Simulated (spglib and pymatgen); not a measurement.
**PrBrCl2: one structure**

This cell was written in a non-standard basis with a shifted origin.

```xyz
8
Lattice="6.6994 0.6658 3.6870 -12.4923 5.6136 -1.8761 6.1735 -3.3119 5.3608" Properties=species:S:1:pos:R:3 pbc="T T T"
Br     5.9740    -1.6294     5.9353
Br    -4.3486     2.5785     1.4004
Cl    -2.1538     0.7027     3.2780
Cl     1.1931     0.3334     3.4518
Cl    -2.9596     3.6930     4.4853
Cl    -6.7341     4.9888     0.7330
Pr    -0.2551     2.9042     3.4604
Pr    -4.3049     5.4309     2.5468
```

### Question
Determine the space group and list the independent atoms.

### Answer
Monoclinic, point group m, Pearson symbol mP8; the primitive cell holds 8 atoms. Sites, in one of the equivalent choices of origin:

Space group Pm (No. 6); a = 7.5742 Å, b = 4.3474 Å, c = 7.6759 Å, α = γ = 90.00°, β = 118.74°

```json
[
 {"atom": "Pr", "site": "1a", "symmetry": "m", "x": "0.3391", "y": "0.0000", "z": "0.6718"},
 {"atom": "Pr", "site": "1b", "symmetry": "m", "x": "0.6690", "y": "0.5000", "z": "0.3392"},
 {"atom": "Br", "site": "1a", "symmetry": "m", "x": "0.3668", "y": "0.0000", "z": "0.0869"},
 {"atom": "Br", "site": "1a", "symmetry": "m", "x": "0.9202", "y": "0.0000", "z": "0.2850"},
 {"atom": "Cl", "site": "1a", "symmetry": "m", "x": "0.7001", "y": "0.0000", "z": "0.6086"},
 {"atom": "Cl", "site": "1b", "symmetry": "m", "x": "0.6005", "y": "0.5000", "z": "0.9120"},
 {"atom": "Cl", "site": "1b", "symmetry": "m", "x": "0.0824", "y": "0.5000", "z": "0.6851"},
 {"atom": "Cl", "site": "1b", "symmetry": "m", "x": "0.3220", "y": "0.5000", "z": "0.4115"}
]
```

Coordinates from mp-1219679 of the Materials Project (computed, not measured). Worked out with spglib and pymatgen to 0.01 Å.
